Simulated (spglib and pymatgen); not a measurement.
Space group Pnma (No. 62); a = 9.3636 Å, b = 3.5205 Å, c = 14.4419 Å, α = 90.00°, β = 90.00°, γ = 90.00°

| atom | site | symmetry | x | y | z |
|---|---|---|---|---|---|
| Ta | 4c | .m. | 0.1600 | 0.2500 | 0.5701 |
| Tl | 4c | .m. | 0.4782 | 0.2500 | 0.3278 |
| S | 4c | .m. | 0.0216 | 0.2500 | 0.4016 |
| S | 4c | .m. | 0.2475 | 0.7500 | 0.2132 |
| S | 4c | .m. | 0.1933 | 0.2500 | 0.0003 |

### Question
Generate every atomic position in the conventional cell.

### Answer
20 atoms, in fractional coordinates:

```json
[
 {"atom": "Ta", "x": "0.1600", "y": "0.2500", "z": "0.5701"},
 {"atom": "Ta", "x": "0.3400", "y": "0.7500", "z": "0.0701"},
 {"atom": "Ta", "x": "0.6600", "y": "0.2500", "z": "0.9299"},
 {"atom": "Ta", "x": "0.8400", "y": "0.7500", "z": "0.4299"},
 {"atom": "Tl", "x": "0.0218", "y": "0.7500", "z": "0.8278"},
 {"atom": "Tl", "x": "0.4782", "y": "0.2500", "z": "0.3278"},
 {"atom": "Tl", "x": "0.5218", "y": "0.7500", "z": "0.6722"},
 {"atom": "Tl", "x": "0.9782", "y": "0.2500", "z": "0.1722"},
 {"atom": "S", "x": "0.0216", "y": "0.2500", "z": "0.4016"},
 {"atom": "S", "x": "0.4784", "y": "0.7500", "z": "0.9016"},
 {"atom": "S", "x": "0.5216", "y": "0.2500", "z": "0.0984"},
 {"atom": "S", "x": "0.9784", "y": "0.7500", "z": "0.5984"},
 {"atom": "S", "x": "0.2475", "y": "0.7500", "z": "0.2132"},
 {"atom": "S", "x": "0.2525", "y": "0.2500", "z": "0.7132"},
 {"atom": "S", "x": "0.7475", "y": "0.7500", "z": "0.2868"},
 {"atom": "S", "x": "0.7525", "y": "0.2500", "z": "0.7868"},
 {"atom": "S", "x": "0.1933", "y": "0.2500", "z": "0.0003"},
 {"atom": "S", "x": "0.3067", "y": "0.7500", "z": "0.5003"},
 {"atom": "S", "x": "0.6933", "y": "0.2500", "z": "0.4997"},
 {"atom": "S", "x": "0.8067", "y": "0.7500", "z": "0.9997"}
]
```

Structure: Materials Project mp-10795, relaxed with DFT. Analysis: spglib and pymatgen, 0.01 Å.
